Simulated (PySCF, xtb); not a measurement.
H₄Si₂, SMILES [SiH2]=[SiH2].

GFN2-xTB in xtb at its own geometry gives an orbital gap of 1.47 eV and a dipole moment of 0.01 D.

Geometry optimised at B3LYP-D3(BJ)/def2-TZVP.

Q: What does PBE/def2-TZVPD in PySCF give? (The exact figures need the calculation; the answer reports its results.)

A: gap 2.46 eV (levels -5.36 and -2.90 eV), dipole 0.00 D.
